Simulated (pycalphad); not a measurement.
CALPHAD calculation (pycalphad, COST 507 light-alloy database (1999)), 1 atm. These are 1990s assessments: newer ones move some temperatures and phases. Amounts are mole fractions of atoms. Diffusion is slow at the low end, where real alloys seldom reach equilibrium.

Task: Give the equilibrium state of Ti-1.71Nb (at.%) at 550 K.

Result: 
```
T = 550.00 K, P = 101325 Pa, N = 1 mol of atoms
G = -19198 J/mol, H = 6874 J/mol, S = 47.40 J/(mol K)  (SER reference)
chemical potentials (J/mol): Ti -19146, Nb -22160
phase             fraction      x(Ti)      x(Nb)
HCP_A3              0.9851     0.9975     0.0025
BCC_A2              0.0149     0.0172     0.9828
```

BCC_A2 is bcc; HCP_A3 is hcp.
